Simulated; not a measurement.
Unnamed-code run on MgO (I4mm, 2 atoms in the cell): self-consistent single point.

Method of the run: PBE (plane waves, PAW; the unnamed code).

The change in words: lattice scaled by 0.98; kpoints.mp_grid.grid: 10 10 10 → 17 17 17. Reference geometry:
```yaml
crystal:
  lattice:
    - [0.00000, 2.09869, 2.09869]
    - [2.09869, 0.00000, 2.09869]
    - [2.09869, 2.09869, 0.00000]
  atoms:
    - { symbol: Mg, position: [0.01191, 0.01191, 0.98809] }
    - { symbol: O, position: [0.50000, 0.50000, 0.50000] }
```

Reference input (self-consistent single point, DFT, PBE, plane waves, default PAW files): basis.ecutwfc = 420 eV; kpoints.mp_grid.grid = 10 10 10; hamiltonian.xc = pbe; hamiltonian.pseudopotentials = {kind: paw} (the program's default PAW files); scf.occupations.method = fermi_dirac; scf.occupations.width = 0.02 eV. This run's input differs from it in these lines:

Input for the unnamed code:
```diff
@@ -2,8 +2,8 @@
   lattice:
-    - [0.00000000, 2.09868500, 2.09868500]
-    - [2.09868500, 0.00000000, 2.09868500]
-    - [2.09868500, 2.09868500, 0.00000000]
+    - [0.00000000, 2.05671100, 2.05671100]
+    - [2.05671100, 0.00000000, 2.05671100]
+    - [2.05671100, 2.05671100, 0.00000000]
   atoms:
-    - { symbol: Mg, position_ang: [0.00000000, 0.00000000, 0.04999907] }
-    - { symbol: O, position_ang: [2.09868500, 2.09868500, 2.09868500] }
+    - { symbol: Mg, position_ang: [0.00000000, 0.00000000, 0.04899908] }
+    - { symbol: O, position_ang: [2.05671100, 2.05671100, 2.05671100] }
 basis:
@@ -11,3 +11,3 @@
 kpoints:
-  mp_grid: { grid: [10, 10, 10] }
+  mp_grid: { grid: [17, 17, 17] }
 hamiltonian:
```

Output, abridged:

```
SCF iter   1: F=—  HF=-2494.031711 eV  |F-HF|=—  |Δ(HF+E_count)|=         —  Δρ=1.05e-3  dr2=1.23e-4  ethr=1.77e-3  ⟨swp⟩=5.9  Hψ=28872  notcnv=0
all-band conjugate gradients solve this SCF's bands
preconditioner: auto → none
SCF iter   2: F=—  HF=-2494.032423 eV  |F-HF|=—  |Δ(HF+E_count)|=   7.13e-4  Δρ=4.40e-4  dr2=8.09e-6  ethr=7.68e-7  ⟨swp⟩=3.0  Hψ=12624  notcnv=0
SCF iter   3: F=—  HF=-2494.032450 eV  |F-HF|=—  |Δ(HF+E_count)|=   2.70e-5  Δρ=2.12e-4  dr2=2.02e-6  ethr=5.06e-8  ⟨swp⟩=2.6  Hψ=7982  notcnv=0
SCF iter   4: F=—  HF=-2494.032464 eV  |F-HF|=—  |Δ(HF+E_count)|=   1.33e-5  Δρ=6.46e-5  dr2=3.43e-7  ethr=1.26e-8  ⟨swp⟩=2.0  Hψ=8100  notcnv=0
iter 5 did not close the SCF: its close was put off for the readings that it lacked (scf_convergence_deferred on its scf_iter line)
SCF iter   5: F=-2494.032464 eV  HF=-2494.032464 eV  |F-HF|=6.47e-8  |Δ(HF+E_count)|=   8.87e-8  Δρ=3.22e-5  dr2=8.34e-8  ethr=2.15e-9  ⟨swp⟩=1.4  Hψ=5289  notcnv=0
SCF iter   6: F=-2494.032464 eV  HF=-2494.032464 eV  |F-HF|=3.90e-10  |Δ(HF+E_count)|=   1.38e-8  Δρ=2.86e-6  dr2=7.32e-10  ethr=5.21e-10  ⟨swp⟩=2.0  Hψ=16884  notcnv=0
SCF 1 converged in 6 iterations: F = -2494.032464 eV  dr2 = 7.32e-10
Free energy (F): -2494.032464 eV
Internal energy: -2494.032464 eV  (E = F + TS)
E sigma→0 (E₀):  -2494.032464 eV
Fermi energy:    11.802548 eV
--- Forces (eV/Å), atoms counted from 1 ---
  atom   1  Mg     0.00000000     0.00000000    -0.37250803
  atom   2  O      0.00000000     0.00000000     0.37250579
--- Stress (GPa, compression-positive) ---
       18.362921       0.000000       0.000000
        0.000000      18.362921       0.000000
        0.000000       0.000000      19.523424
  P = ⅓ Tr σ = 18.7498 GPa (187.498 kbar)
  The stress holds the Pulay correction. Without it, at fixed plane waves, as pw.x and ABINIT print it: P = 18.1242 GPa
```

The run converged in 6 iterations. Against the reference run the free energy goes up by 42.2 meV/atom, the pressure goes from 6.73 to 18.75 GPa, the largest force goes from 0.292 to 0.373 eV/Å and the gap on the mesh goes from 4.845 to 5.463 eV.

The starting cell has typed, rounded lattice constants, without a prior relaxation at this level. Its lattice was rescaled by up to half a per cent. One atom was moved a little off its site on purpose. For this run, on top of that: lattice scaled by 0.98. With a pressure of about 19 GPa the cell is away from its equilibrium volume at this level. The unnamed code's pressure includes its estimate of the finite-basis (Pulay) stress. Without the estimate this run gives 18.12 GPa.
